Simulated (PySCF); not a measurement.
C2H5BF2O, SMILES COCB(F)F.

Coordinates come from a PBE-D3(BJ)/def2-SVP optimisation. One conformer was computed; it need not be the lowest.

All values below come from PySCF with PBE-D3(BJ)/def2-SVP.

Frequencies are harmonic and unscaled.

| mode | ν (cm⁻¹) | IR (km/mol) | moving atoms (share of kinetic energy) |
|---|---|---|---|
| 1 | 68 | 4.9 | H 39 %, O 30 %, F 24 % |
| 2 | 102 | 0.1 | C 48 %, H 25 %, O 14 %, F 12 % |
| 3 | 140 | 0.0 | F 50 %, C 27 %, H 11 %, O 9 % |
| 4 | 244 | 3.3 | H 87 %, O 10 % |
| 5 | 334 | 2.5 | F 29 %, C 29 %, O 22 %, H 19 % |
| 6 | 386 | 4.4 | F 49 %, O 22 %, C 13 %, H 8 % |
| 7 | 463 | 14.4 | B 48 %, H 37 %, F 9 % |
| 8 | 536 | 14.7 | F 56 %, C 20 %, B 13 % |
| 9 | 778 | 0.9 | F 41 %, C 35 %, H 21 % |
| 10 | 859 | 18.5 | H 37 %, B 35 %, C 25 % |
| 11 | 988 | 23.9 | C 52 %, O 28 %, H 18 % |
| 12 | 1136 | 1.3 | H 76 %, C 19 % |
| 13 | 1150 | 31.9 | H 53 %, C 27 %, O 19 % |
| 14 | 1182 | 264.9 | C 32 %, O 32 %, H 17 %, B 12 % |
| 15 | 1197 | 8.8 | H 89 % |
| 16 | 1220 | 28.7 | H 46 %, B 20 %, O 14 %, C 13 %, F 8 % |
| 17 | 1376 | 139.4 | H 66 %, B 16 %, C 14 % |
| 18 | 1398 | 27.2 | H 56 %, B 23 %, C 15 % |
| 19 | 1404 | 7.5 | H 97 % |
| 20 | 1408 | 244.0 | B 64 %, F 20 %, H 14 % |
| 21 | 1416 | 26.8 | H 82 %, C 9 % |
| 22 | 1448 | 18.0 | H 78 %, C 14 % |
| 23 | 2845 | 58.1 | H 95 % |
| 24 | 2865 | 50.3 | H 91 %, C 9 % |
| 25 | 2883 | 59.6 | H 97 % |
| 26 | 2937 | 61.4 | H 90 %, C 10 % |
| 27 | 3064 | 20.3 | H 91 %, C 9 % |
